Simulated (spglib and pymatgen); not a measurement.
The cell below is in an arbitrary setting: basis, origin, orientation and order of atoms are not standard.

```xyz
16
Lattice="5.8411 5.2728 -6.3295 0.0000 5.2728 6.3295 0.0000 0.0000 6.3295" Properties=species:S:1:pos:R:3 pbc="T T T"
B      0.5690     2.1874     6.9663
B      1.8689     4.8238     3.8016
B      1.8689     3.0538     3.8016
B      3.4895     5.6902     4.2839
B      4.7894     8.3266     1.1191
B      0.5690     5.6902     6.9663
B      3.4895     7.4602     4.2839
B      4.7894     4.8238     1.1191
Er     2.7376     3.9388    -0.1713
Er     5.5414     6.5752    -3.3361
Er     2.6209     6.5752     8.2568
Er     5.6581     9.2116     5.0920
Os     4.5681     6.5752    -0.2658
Os     0.7904     3.9388     8.3513
Os     3.7109     3.9388     2.8989
Os     1.6475     6.5752     5.1865
```

### Question
Reduce this cell to its standard setting and name the space group.

### Answer
Orthorhombic, point group mmm, Pearson symbol oP16; the primitive cell holds 16 atoms. Sites, in one of the equivalent choices of origin:

Space group Pnma (No. 62); a = 5.8411 Å, b = 5.2728 Å, c = 6.3295 Å, α = β = γ = 90.00°

```
atom  site  symmetry       x       y       z
----  ----  --------  ------  ------  ------
Er      4c       .m.  0.0100  0.2500  0.6658
B       8d         1  0.3613  0.0822  0.4619
Os      4c       .m.  0.1766  0.2500  0.1807
```

The structure is the DFT-relaxed one (GGA, GGA+U or r2SCAN) of Materials Project entry mp-1189333. Worked out with spglib and pymatgen to 0.01 Å.
